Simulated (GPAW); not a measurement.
# Work function of Cr2NCl2 MXene monolayer at several levels, part 2 of 2

Wanted: work functions and dipole of Cr2NCl2 MXene monolayer, with the cost of each level.

GPAW 26.7.0; GPAW, PAW setups; layer in a repeated cell with vacuum, relaxation of atoms and in-plane cell (the session's first sound run).

So far, upper work function (eV): step 3 (the slab's potential, PBE, GPAW) 4.83; step 4 (RPBE) 4.70; step 5 (revPBE) 4.71; step 6 (GPAW, PAW setups) 5.17; step 7 (LDA) 5.16.

### Step 8. OptPBE vdW: xc = "optPBE-vdW"

Level of this step: GPAW, PAW setups; slab in vacuum (GPAW).

The same geometry under optPBE-vdW, to see how far the functional moves the levels against the vacuum (the van der Waals functionals take revPBE setups).

Contents of run.py:

```python
import json
import numpy as np
from ase import Atoms
from gpaw import GPAW, PW

slab = Atoms(
    ['Cl', 'Cr', 'N', 'Cr', 'Cl'],
    positions=[
        [0.00000, 1.81800, 8.00000],
        [1.57443, 0.90900, 9.61679],
        [-0.00000, 0.00000, 10.70097],
        [0.00000, 1.81800, 11.78516],
        [1.57443, 0.90900, 13.40194]],
    cell=[[3.14887, 0.0, 0.0], [-1.57443, 2.727, 0.0], [0.0, 0.0, 21.4019]],
    pbc=[True, True, False],
    magmoms=[0.0, 2.0, 0.0, 2.0, 0.0])

slab.calc = GPAW(mode=PW(500), xc='optPBE-vdW', kpts={'size': (12, 12, 1), 'gamma': True},
                 occupations={'name': 'fermi-dirac', 'width': 0.05}, nbands='160%',
                 convergence={'density': 1e-05}, maxiter=200,
                 poissonsolver={'dipolelayer': 'xy'},
                 symmetry={'tolerance': 1e-3}, txt='slab.txt')
result = {}
energy = slab.get_potential_energy()
fermi = slab.calc.get_fermi_level()
v = slab.calc.get_electrostatic_potential().mean((0, 1)) - fermi
n = slab.calc.get_pseudo_density().mean((0, 1))
L = slab.cell[2, 2]
z = np.arange(len(v)) * L / len(v)
low, high = slab.positions[:, 2].min(), slab.positions[:, 2].max()
below, above = np.interp([low - 5.8, high + 5.8], z, v)
slopes = [np.interp(x, z, np.gradient(v, z)) for x in (low - 5.8, high + 5.8)]
eps = np.array([[slab.calc.get_eigenvalues(k, s) for k in range(len(slab.calc.get_ibz_k_points()))]
                for s in range(slab.calc.get_number_of_spins())]) - fermi
top, bottom = eps[eps < 0].max(), eps[eps > 0].min()
dipole = slab.get_dipole_moment()[2]
print(f'energy {energy:.4f} eV, Fermi level {fermi:.4f} eV, dipole {dipole:.5f} e A')
print(f'potential 5.8 A off the faces, from the Fermi level: lower {below:.4f} eV, upper {above:.4f} eV')
print(f'slope of the potential there: lower {slopes[0]:.5f}, upper {slopes[1]:.5f} eV/A')
print(f'nearest levels on the mesh: {top:.4f} and {bottom:.4f} eV')
print('magnetic moment', round(slab.get_magnetic_moment(), 3))
result.update(energy=energy, fermi=fermi, dipole=dipole, below=below, above=above, slopes=slopes, edges=[top, bottom],
              z=z.tolist(), v=v.tolist(), n=n.tolist(), positions=slab.positions.tolist(),
              forces=slab.get_forces(apply_constraint=False).tolist(), moments=slab.get_magnetic_moments().tolist())
json.dump(result, open('result.json', 'w'))
```

Launch:

```sh
$ OMP_NUM_THREADS=1 OPENBLAS_NUM_THREADS=1 python run.py
```

The log of the run:

```text
energy -63.4451 eV, Fermi level -0.1397 eV, dipole 0.00095 e A
potential 5.8 A off the faces, from the Fermi level: lower 5.0994 eV, upper 5.0860 eV
slope of the potential there: lower 0.00011, upper -0.00011 eV/A
nearest levels on the mesh: -0.0087 and 0.0184 eV
magnetic moment 5.591
```

Wall time 81 s (1 thread of AMD EPYC 9R14 (Zen 4), shared host); peak memory 0.52 GiB.

Numbers from this step:

| Item | Value |
| --- | --- |
| dipole along the normal | 9.53e-4 e·Å |
| levels nearest the Fermi level on the mesh | -0.008689, 0.01840 eV from the Fermi level |
| upper work function | 5.086 eV |
| lower work function | 5.099 eV |
| site moments | 0.02484, 2.580, -0.05349, 2.580, 0.02484 μB |
| sum of the site moments | 5.157 μB |

The electrostatic potential energy of an electron (without an applied field's), less the Fermi level, planar mean oscillates, so the rows of the table below give means over windows of 1.43 Å about each position, cut where the curve ends. Its maxima inside the range that stand out by 2 % of the span (Å: eV): 8.8: -3.74, 10.2: -7.48, 11.2: -7.48, 12.6: -3.75. Its minima: 8.0: -19.5, 9.6: -15.1, 10.7: -13.1, 11.8: -15.1, 13.4: -19.5.

Electrostatic potential energy of an electron (without an applied field's), less the Fermi level, planar mean against z; means over each step:

| z (Å) | electrostatic potential energy of an electron (without an applied field's), less the Fermi level, planar mean (eV) |
| --- | --- |
| 0.71 | 5.10 |
| 2.15 | 5.10 |
| 3.58 | 5.10 |
| 5.01 | 5.09 |
| 6.44 | 4.48 |
| 7.87 | -9.68 |
| 9.30 | -9.53 |
| 10.73 | -9.47 |
| 12.16 | -9.38 |
| 13.59 | -9.43 |
| 15.02 | 4.55 |
| 16.45 | 5.08 |
| 17.88 | 5.09 |
| 19.31 | 5.09 |
| 20.74 | 5.09 |

The upper face's work function is 5.086 eV, against 4.828 eV in the first plane-wave PBE run at this geometry.

### Step 9. Real-space grid: mode = "fd"

A real-space grid is a second complete basis, so it checks the plane-wave result.

Edit run.py of step 8 so:

```diff
@@ -3,3 +3,3 @@
 from ase import Atoms
-from gpaw import GPAW, PW
+from gpaw import GPAW
 
@@ -17,3 +17,3 @@
 
-slab.calc = GPAW(mode=PW(500), xc='optPBE-vdW', kpts={'size': (12, 12, 1), 'gamma': True},
+slab.calc = GPAW(mode='fd', h=0.18, xc='PBE', kpts={'size': (12, 12, 1), 'gamma': True},
                  occupations={'name': 'fermi-dirac', 'width': 0.05}, nbands='160%',
```

The log of the run:

```text
energy -33.8945 eV, Fermi level -4.8299 eV, dipole 0.00070 e A
potential 5.8 A off the faces, from the Fermi level: lower 4.8366 eV, upper 4.8231 eV
slope of the potential there: lower -0.00000, upper 0.00000 eV/A
nearest levels on the mesh: -0.0099 and 0.0289 eV
magnetic moment 5.699
```

The job ended after 5.6 min (1 thread; peak memory 0.84 GiB).

Numbers from this step:

```
dipole along the normal                    : 6.96e-4 e·Å
levels nearest the Fermi level on the mesh : -0.009899, 0.02892 eV from the Fermi level
upper work function                        : 4.823 eV
lower work function                        : 4.837 eV
site moments                               : 0.02808, 2.624, -0.05850, 2.624, 0.02808 μB
sum of the site moments                    : 5.245 μB
```

The electrostatic potential energy of an electron (without an applied field's), less the Fermi level, planar mean oscillates, so the rows of the table below give means over windows of 1.52 Å about each position, cut where the curve ends. Its maxima inside the range that stand out by 2 % of the span (Å: eV): 8.7: -3.80, 10.3: -7.47, 11.1: -7.47, 12.7: -3.81. Its minima: 8.0: -19.6, 9.6: -15.2, 10.7: -13.1, 11.8: -15.2, 13.4: -19.6.

Electrostatic potential energy of an electron (without an applied field's), less the Fermi level, planar mean against z; means over each step:

| z (Å) | electrostatic potential energy of an electron (without an applied field's), less the Fermi level, planar mean (eV) |
| --- | --- |
| 0.76 | 4.84 |
| 2.28 | 4.84 |
| 3.80 | 4.84 |
| 5.32 | 4.82 |
| 6.84 | 2.33 |
| 8.36 | -10.4 |
| 9.88 | -11.1 |
| 11.40 | -11.5 |
| 12.92 | -10.3 |
| 14.44 | 1.15 |
| 15.96 | 4.80 |
| 17.48 | 4.82 |
| 19.00 | 4.82 |
| 20.52 | 4.82 |

The upper face's work function is 4.823 eV, against 4.828 eV in the first plane-wave PBE run at this geometry.

### Step 10. Atomic orbitals: mode = "lcao"

Atom-centred orbitals end a few angstrom from the surface, which tests how much the density's tail matters.

Edit run.py of step 9 so:

```diff
@@ -17,4 +17,4 @@
 
-slab.calc = GPAW(mode='fd', h=0.18, xc='PBE', kpts={'size': (12, 12, 1), 'gamma': True},
-                 occupations={'name': 'fermi-dirac', 'width': 0.05}, nbands='160%',
+slab.calc = GPAW(mode='lcao', basis='dzp', h=0.18, xc='PBE', kpts={'size': (12, 12, 1), 'gamma': True},
+                 occupations={'name': 'fermi-dirac', 'width': 0.05}, nbands='120%',
                  convergence={'density': 1e-05}, maxiter=200,
```

The log of the run:

```text
energy -32.1070 eV, Fermi level -4.6756 eV, dipole 0.00070 e A
potential 5.8 A off the faces, from the Fermi level: lower 4.6824 eV, upper 4.6688 eV
slope of the potential there: lower -0.00000, upper -0.00000 eV/A
nearest levels on the mesh: -0.0113 and 0.0313 eV
magnetic moment 5.694
```

Run time: 3.1 min. Hardware: 1 thread; peak memory 0.3 GiB.

This step gave:

| Property | Result |
| --- | --- |
| levels nearest the Fermi level on the mesh | -0.01132, 0.03129 eV from the Fermi level |
| upper work function | 4.669 eV |
| lower work function | 4.682 eV |
| site moments | 0.02635, 2.600, -0.06794, 2.600, 0.02635 μB |
| sum of the site moments | 5.185 μB |

The upper face's work function is 4.669 eV, against 4.828 eV in the first plane-wave PBE run at this geometry.

### Step 11. The ladder

Times are for 1 thread of AMD EPYC 9R14 (Zen 4), shared host. Results by setting:

| no. | run | upper work function (eV) | lower work function (eV) | time | memory (GiB) |
| --- | --- | --- | --- | --- | --- |
| 1 | pw | 4.828 | 4.841 | 72 s | 0.32 |
| 2 | RPBE | 4.705 | 4.718 | 70 s | 0.33 |
| 3 | revPBE | 4.708 | 4.721 | 73 s | 0.33 |
| 4 | vdW DF2 | 5.170 | 5.184 | 87 s | 0.52 |
| 5 | LDA | 5.155 | 5.169 | 79 s | 0.31 |
| 6 | optPBE vdW | 5.086 | 5.099 | 81 s | 0.52 |
| 7 | fd | 4.823 | 4.837 | 5.6 min | 0.84 |
| 8 | lcao | 4.669 | 4.682 | 3.1 min | 0.3 |

### Step 12. Side by side

Results and costs are gathered.

This step: comparison of work functions, dipole and cost (GPAW 26.7.0).

Ladder, by row:

| step | code | work function, upper (eV) | work function, lower (eV) | dipole (e Å) | wall time (s) | peak memory (GiB) | threads |
| --- | --- | --- | --- | --- | --- | --- | --- |
| pw | GPAW | 4.828 | 4.841 | 9.55e-4 | 71.75 | 0.32 | 1 |
| RPBE | GPAW | 4.705 | 4.718 | 9.54e-4 | 70.42 | 0.33 | 1 |
| revPBE | GPAW | 4.708 | 4.721 | 9.54e-4 | 72.81 | 0.33 | 1 |
| vdW-DF2 | GPAW | 5.17 | 5.184 | 9.54e-4 | 87.25 | 0.52 | 1 |
| LDA | GPAW | 5.155 | 5.169 | 9.61e-4 | 78.67 | 0.31 | 1 |
| optPBE-vdW | GPAW | 5.086 | 5.099 | 9.53e-4 | 81.43 | 0.52 | 1 |
| fd | GPAW | 4.823 | 4.837 | 6.96e-4 | 335.7 | 0.84 | 1 |
| lcao | GPAW | 4.669 | 4.682 | 6.96e-4 | 188.3 | 0.3 | 1 |

### Step 13. Summary of results

| Item | Value |
| --- | --- |
| work function, upper and lower face | 4.828 and 4.841 eV |
| dipole along the normal | 9.6e-4 e Å, near the numerical noise |

**Reading.** With plane waves and PBE the work function is 4.83 eV on the upper face and 4.84 eV on the lower. Over the sound runs of the table the upper face's work function spans 4.669 (lcao) to 5.170 eV (vdW-DF2). Atomic orbitals miss the plane-wave value by -0.16 eV, since they describe the tail of the density in the vacuum poorly. The starting lattice was a guess from atomic radii; the relaxation moved it by 14 %. The small printed dipole stands for a step of -20 meV from the lower to the upper face, and the probes find -14 meV; values this small are near the numerical noise of both. One magnetic start was tried; another order may lie lower. The layer's cell and atoms come from the relaxation; spin-orbit coupling and temperature are left out.

[Logs are printed without paths, hosts, clocks, repeated set-up lines and the standing remarks that a program may print on its own settings, such as how far it seeks lower states.]

[Hosts, paths, dates, database ids (printed as entryN), source tags and the programs' standing remarks are cut or masked in the printed files.]
